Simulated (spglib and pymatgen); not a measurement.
An unreduced description of a crystal follows.

```xyz
24
Lattice="4.0445 6.6164 10.7609 4.8294 3.3990 11.3884 4.9141 4.6449 -0.4362" Properties=species:S:1:pos:R:3 pbc="T T T"
B      5.7075     6.0911    10.8014
B      6.3184     6.9929    14.6612
B      3.6766     5.2364     8.9594
B      5.3920     5.6804     9.0902
B      4.4419     4.0733     2.0380
B      9.5057    11.2195    14.2403
B      4.8823     4.7897     5.1606
B      6.7199     7.4072    16.2834
B      6.6294     5.7160     7.7246
B      6.2279     5.3017     6.1024
B      7.9399    10.0321    10.1101
B     12.4007    12.7506    18.4703
B      3.2362     4.5201     5.8369
B      7.2403     6.6177    11.5844
B      9.1371    10.5390    11.2121
B      7.5557     7.0284    13.2956
Ni     8.0814     8.6581    11.9413
Ni     4.8664     4.0507    10.4445
Ni     7.2117     7.3456     6.2990
Ni     5.8208     6.6091     4.2623
Yb     7.8984     9.1838    14.8658
Yb     9.0939    10.1415    18.2810
Yb     1.1777     1.4606     1.7770
Yb     6.9407     7.8492     9.2205
```

Problem. Reduce this cell to its standard setting and name the space group.

Solution. Orthorhombic, point group mmm, Pearson symbol oP24; the primitive cell holds 24 atoms. Sites, in one of the equivalent choices of origin:

Space group Pbam (No. 55); a = 5.878 Å, b = 11.403 Å, c = 3.371 Å, α = 90.00°, β = 90.00°, γ = 90.00°

| atom | site | symmetry | x | y | z |
|---|---|---|---|---|---|
| Yb | 4g | ..m | 0.1278 | 0.1503 | 0.0000 |
| Ni | 4g | ..m | 0.1355 | 0.4114 | 0.0000 |
| B | 4h | ..m | 0.4801 | 0.1906 | 0.5000 |
| B | 4h | ..m | 0.2821 | 0.3159 | 0.5000 |
| B | 4h | ..m | 0.3878 | 0.0473 | 0.5000 |
| B | 4h | ..m | 0.3605 | 0.4674 | 0.5000 |

Structure: Materials Project mp-21181, relaxed with DFT. By spglib and pymatgen, symprec 0.01 Å.
